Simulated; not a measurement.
Species: C₂H₂ (charge 0, singlet). 
Structure (B3LYP-D3(BJ)/def2-TZVP minimum search):
```
C
C 1 1.2908
H 1 1.0874 2 120.46
H 1 1.0874 3 119.08 2 180.00
```

Basis-set convergence of Hartree-Fock and CCSD correlation energies (hartree) with the program. Cores are frozen in the correlated levels unless marked. No spin-orbit coupling. No relativistic terms.

The Hartree-Fock reference is unstable (checked in the largest basis), which strains HF and MP2. 

| basis | functions | E(HF) | E(corr, CCSD) |
|---|---|---|---|
| def2-SVPD | 56 | -76.70754 | -0.26993 |
| def2-TZVPPD | 108 | -76.79663 | -0.30866 |
| def2-QZVPPD | 192 | -76.79977 | -0.32296 |

Extrapolating the two largest sets (X = 3 and 4) as X^-3: E(corr) = (64·(-0.32296) - 27·(-0.30866))/37 = -0.3334 Eh, an estimate of the basis-set limit. The largest set recovers 96.9 % of it, the smallest 81.0 %.
